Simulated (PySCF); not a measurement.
Gas-phase reaction: 3 SeF4 + 2 NF3 ⇌ 3 SeF6 + N2

Computed with PySCF and rigid-rotor harmonic-oscillator thermochemistry at 1 bar. † marks an energy on the PBE0/def2-TZVP geometry and frequencies. MP2 and CCSD(T) freeze the core. All species are closed-shell singlets. Se: all electrons, no relativistic terms. MP2 isn't extrapolated to the basis-set limit. CCSD(T) isn't extrapolated to the basis-set limit.

CCSD(T)/def2-SVP† gives ΔH°(298 K) = -867 kJ.

Question: What do MP2/def2-SVP†, r2SCAN/def2-TZVP†, ωB97X-V/def2-TZVP† give?

Answer: MP2/def2-SVP†: -976 kJ; r2SCAN/def2-TZVP†: -790 kJ; ωB97X-V/def2-TZVP†: -809 kJ. For scale, ΔH°(298 K) is -867 kJ at this level, -802 kJ at ωB97M-V/def2-TZVP†, and runs from -998 to -341 kJ over the 19 levels computed.
